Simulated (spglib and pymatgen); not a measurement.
**YCu$_{2}$ in Imma**

```cif
data_Cu8Y4
_chemical_formula_sum 'Y4 Cu8'
_space_group_name_H-M_alt 'Imma'
_space_group_IT_number 74
_space_group_name_Hall '-I 2b 2'
_cell_length_a 4.29161
_cell_length_b 6.80831
_cell_length_c 7.24726
_cell_angle_alpha 90.000
_cell_angle_beta 90.000
_cell_angle_gamma 90.000
loop_
_space_group_symop_operation_xyz
  'x, y, z'
  '-x, -y, -z'
  '-x, -y+1/2, z'
  'x, y+1/2, -z'
  'x, -y, -z'
  '-x, y, z'
  '-x, y+1/2, -z'
  'x, -y+1/2, z'
  'x+1/2, y+1/2, z+1/2'
  '-x+1/2, -y+1/2, -z+1/2'
  '-x+1/2, -y, z+1/2'
  'x+1/2, y, -z+1/2'
  'x+1/2, -y+1/2, -z+1/2'
  '-x+1/2, y+1/2, z+1/2'
  '-x+1/2, y, -z+1/2'
  'x+1/2, -y, z+1/2'
loop_
_atom_site_label
_atom_site_type_symbol
_atom_site_symmetry_multiplicity
_atom_site_Wyckoff_symbol
_atom_site_fract_x
_atom_site_fract_y
_atom_site_fract_z
_atom_site_occupancy
Y1 Y 4 e 0.00000 0.25000 0.54428 1
Cu1 Cu 8 h 0.00000 0.05291 0.16483 1
```

Question: Decompose the zone-centre vibrations into irreducible representations and say which are IR or Raman active.

Answer: Point group mmm, 6 atoms in the primitive cell, 18 modes. Γ = 3Ag + B1g + 2B2g + 3B3g + Au + 3B1u + 3B2u + 2B3u. Acoustic: B1u + B2u + B3u. IR active: 2B1u + 2B2u + B3u. Raman active: 3Ag + B1g + 2B2g + 3B3g. Silent: Au. (Labels as in phonopy's character tables, standard setting.)

Structure: Materials Project mp-2698, relaxed with DFT. (spglib and pymatgen; tolerance 0.01 Å.)
